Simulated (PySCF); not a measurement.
Gas-phase reaction: 2 SnH3F → SnH2F2 + SnH2 + 2 H

Energies from PySCF, thermal terms from the rigid-rotor harmonic-oscillator model, ideal gas at 1 bar. † marks an energy on the PBE0/def2-TZVP geometry and frequencies; other levels use their own. MP2 and CCSD(T) freeze the core. Open shells (unrestricted): H (multiplicity 2); the rest are closed-shell singlets. Sn: scalar-relativistic def2 core potential, no spin-orbit coupling. SnH3F, SnH2F2, SnH2: computed as isolated molecules; such fragments, hydroxides, amides, oligomers or adducts are transient or little studied in the gas. MP2 isn't extrapolated to the basis-set limit; its ΔH°(298 K) is 477.1 kJ in def2-SVP and 490.5 kJ in def2-TZVPP. CCSD(T) isn't extrapolated to the basis-set limit; its ΔH°(298 K) is 490.4 kJ in def2-SVP and 514.4 kJ in def2-TZVPP. The harmonic model lacks anharmonicity and excited electronic states, which grow with temperature; levels with a mode under 35 cm⁻¹ are left out.

ΔH° and ΔS° at 298 K: CCSD(T)/def2-TZVPP† 514 kJ, 222 J/K; HF/def2-TZVP† 408 kJ, 222 J/K; MP2/def2-TZVPP† 491 kJ, 222 J/K; PBE/def2-SVP 481 kJ, 222 J/K; PBE/def2-TZVP† 485 kJ, 222 J/K; PBE0/def2-QZVP† 500 kJ, 222 J/K.

### Question
With the heat capacities included, give log10 K (1 bar) at 500, 800, 1000, 1400, 2000 K from CCSD(T)/def2-TZVPP†, HF/def2-TZVP†, MP2/def2-TZVPP†, PBE/def2-SVP, PBE/def2-TZVP†, PBE0/def2-QZVP†.

### Answer
| T (K) | CCSD(T)/def2-TZVPP† | HF/def2-TZVP† | MP2/def2-TZVPP† | PBE/def2-SVP | PBE/def2-TZVP† | PBE0/def2-QZVP† |
|---|---|---|---|---|---|---|
| 500 | -42.0 | -30.9 | -39.5 | -38.5 | -39.0 | -40.5 |
| 800 | -21.6 | -14.6 | -20.1 | -19.4 | -19.7 | -20.7 |
| 1000 | -14.8 | -9.2 | -13.5 | -13.1 | -13.3 | -14.0 |
| 1400 | -7.0 | -3.0 | -6.1 | -5.7 | -5.9 | -6.4 |
| 2000 | -1.1 | 1.7 | -0.5 | -0.3 | -0.4 | -0.7 |
